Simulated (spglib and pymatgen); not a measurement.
Consider the following.

```
CELL_PARAMETERS angstrom
      7.05362     0.00000     0.00000
      0.00000     7.09214     0.00000
     -1.20111     0.00000     6.87712
ATOMIC_POSITIONS crystal
  Nd 0.31838 0.96534 0.70938
  Nd 0.68162 0.03466 0.29062
  Nd 0.68162 0.46534 0.79062
  Nd 0.31838 0.53466 0.20938
  S  0.44827 0.24133 0.99140
  S  0.55173 0.75867 0.00860
  S  0.55173 0.74133 0.50860
  S  0.44827 0.25867 0.49140
  Br 0.91848 0.37899 0.20672
  Br 0.08152 0.62101 0.79328
  Br 0.08152 0.87899 0.29328
  Br 0.91848 0.12101 0.70672
```

### Question
Reduce this cell to its standard setting and name the space group.

### Answer
Monoclinic, point group 2/m, Pearson symbol mP12; the primitive cell holds 12 atoms. Sites, in one of the equivalent choices of origin:

Space group P2₁/c (No. 14); a = 7.0536 Å, b = 7.0921 Å, c = 6.9812 Å, α = γ = 90.00°, β = 99.91°

| atom | site | symmetry | x | y | z |
|---|---|---|---|---|---|
| Nd | 4e | 1 | 0.6816 | 0.0347 | 0.2906 |
| S | 4e | 1 | 0.4483 | 0.2587 | 0.4914 |
| Br | 4e | 1 | 0.0815 | 0.8790 | 0.2933 |

The structure is the DFT-relaxed one (GGA, GGA+U or r2SCAN) of Materials Project entry mp-27180. (spglib and pymatgen; tolerance 0.01 Å.)
